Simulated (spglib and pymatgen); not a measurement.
Space group Pnma (No. 62); a = 11.349 Å, b = 9.550 Å, c = 6.059 Å, α = β = γ = 90.00°

| atom | site | symmetry | x | y | z |
|---|---|---|---|---|---|
| Ho | 4c | .m. | 0.4232 | 0.2500 | 0.3490 |
| Ho | 8d | 1 | 0.1485 | 0.0101 | 0.3889 |
| Ga | 8d | 1 | 0.0902 | 0.0539 | 0.8725 |
| Ga | 4c | .m. | 0.2471 | 0.2500 | 0.6770 |
| Ga | 4c | .m. | 0.0042 | 0.7500 | 0.3721 |
| Ga | 4c | .m. | 0.1982 | 0.2500 | 0.0979 |

All Ho atoms are moved by 0.15 Å along [001], the rest is kept.

### Question
Which space group has the crystal after this change?

### Answer
Orthorhombic, point group mm2 (order 4, from 8), Pearson symbol oP32. Geometry alone; nothing is said of energy. Sites in one of the equivalent settings:

Space group Pmn2₁ (No. 31); a = 9.550 Å, b = 11.349 Å, c = 6.059 Å, α = β = γ = 90.00°

```
atom  site  symmetry       x       y       z
----  ----  --------  ------  ------  ------
Ho      2a       m..  0.0000  0.6732  0.1262
Ho      2a       m..  0.0000  0.1732  0.3243
Ho      4b         1  0.2399  0.3985  0.0863
Ho      4b         1  0.2601  0.1015  0.8642
Ga      4b         1  0.3039  0.6598  0.1275
Ga      4b         1  0.3039  0.1598  0.3725
Ga      2a       m..  0.0000  0.4971  0.8230
Ga      2a       m..  0.5000  0.0029  0.1770
Ga      2a       m..  0.5000  0.2542  0.1279
Ga      2a       m..  0.0000  0.2458  0.8721
Ga      2a       m..  0.0000  0.4482  0.4021
Ga      2a       m..  0.0000  0.9482  0.0979
```

Coordinates from mp-1197590 of the Materials Project (computed, not measured). Worked out with spglib and pymatgen to 0.01 Å.
